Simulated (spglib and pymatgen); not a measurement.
Simulated powder pattern, Co Kα, λ = 1.79026 Å (kinematic, ideal powder, no thermal factors, no anomalous dispersion; the 14 strongest lines at most, above 1 %, up to 2θ = 90°):

```json
[
 {"2θ (°)": "20.29", "I/Imax (%)": "14"},
 {"2θ (°)": "20.63", "I/Imax (%)": "17"},
 {"2θ (°)": "35.33", "I/Imax (%)": "49"},
 {"2θ (°)": "35.94", "I/Imax (%)": "100"},
 {"2θ (°)": "37.19", "I/Imax (%)": "90"},
 {"2θ (°)": "37.39", "I/Imax (%)": "42"},
 {"2θ (°)": "52.38", "I/Imax (%)": "37"},
 {"2θ (°)": "52.98", "I/Imax (%)": "25"},
 {"2θ (°)": "63.81", "I/Imax (%)": "16"},
 {"2θ (°)": "64.23", "I/Imax (%)": "15"},
 {"2θ (°)": "64.64", "I/Imax (%)": "18"},
 {"2θ (°)": "65.30", "I/Imax (%)": "23"},
 {"2θ (°)": "65.69", "I/Imax (%)": "17"},
 {"2θ (°)": "75.86", "I/Imax (%)": "26"}
]
```

Question: Pick the candidate that matches the pattern.
A) SrEr2O4, Pnma (No. 62), a = 9.9961 Å, b = 3.3675 Å, c = 11.7998 Å, α = β = γ = 90.00°
B) Sr(AsO3)2, P6₃/mcm (No. 193), a = b = 4.8743 Å, c = 10.9027 Å, α = β = 90.00°, γ = 120.00°
C) Sr4Ti3O10, I4/mmm (No. 139), a = b = 3.9107 Å, c = 28.1832 Å, α = β = γ = 90.00°
D) SrBiO3, P2₁/c (No. 14), a = 5.9550 Å, b = 6.1441 Å, c = 10.3799 Å, α = γ = 90.00°, β = 124.97°

Answer: A, SrEr2O4, Pnma (No. 62), a = 9.9961 Å, b = 3.3675 Å, c = 11.7998 Å, α = β = γ = 90.00°

Other candidates: Sr4Ti3O10, DFT-relaxed, Materials Project mp-31213; Sr(AsO3)2, DFT-relaxed, Materials Project mp-983061; SrBiO3, DFT-relaxed, Materials Project mp-29164.

The structure is the DFT-relaxed one (GGA, GGA+U or r2SCAN) of Materials Project entry mp-560445. Analysis: spglib and pymatgen, 0.01 Å.
